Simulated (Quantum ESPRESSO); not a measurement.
Cs$_{2}$InBiCl$_{6}$, space group Fm-3m (No. 225):

```xyz
10
Lattice="0.0000 5.7383 5.7383 5.7383 0.0000 5.7383 5.7383 5.7383 0.0000" Properties=species:S:1:pos:R:3 pbc="T T T"
Cs     8.6074     8.6074     8.6074
Cs     2.8691     2.8691     2.8691
In     5.7383     5.7383     5.7383
Bi     0.0000     0.0000     0.0000
Cl     2.7320     5.7383     5.7383
Cl     8.7446     5.7383     5.7383
Cl     5.7383     2.7320     5.7383
Cl     5.7383     8.7446     5.7383
Cl     5.7383     5.7383     2.7320
Cl     5.7383     5.7383     8.7446
```
Geometry: a computed entry of the Materials Project; it was not checked against measured cells. It is Cs2InBiCl6 in Fm-3m; whether this form has been observed was not checked. Stability against distortions was not tested.

```json
[
 {"site": "Cs", "Wyckoff letter": "c", "site symmetry": "-43m"},
 {"site": "In", "Wyckoff letter": "b", "site symmetry": "m-3m"},
 {"site": "Bi", "Wyckoff letter": "a", "site symmetry": "m-3m"},
 {"site": "Cl", "Wyckoff letter": "e", "site symmetry": "4mm"}
]
```

Cores are frozen. Against all-electron runs on small test molecules, this scheme's |Vzz| missed by −3 to −9 % on Cl.

### Question
Where does symmetry force the field gradient to vanish or to be axial, and what does the PAW reconstruction of the field gradient on a scalar-relativistic PBE ground state (a modified build of Quantum ESPRESSO, JTH datasets) give?

### Answer
```json
[
 {"site": "Cs", "by symmetry": "vanishes (cubic site)", "Vzz (a.u.)": "0", "η_Q": "–"},
 {"site": "In", "by symmetry": "vanishes (cubic site)", "Vzz (a.u.)": "0", "η_Q": "–"},
 {"site": "Bi", "by symmetry": "vanishes (cubic site)", "Vzz (a.u.)": "0", "η_Q": "–"},
 {"site": "Cl", "by symmetry": "axial, η = 0 (an axis of order 3 or more)", "Vzz (a.u.)": "1.116", "η_Q": "0.00"}
]
```
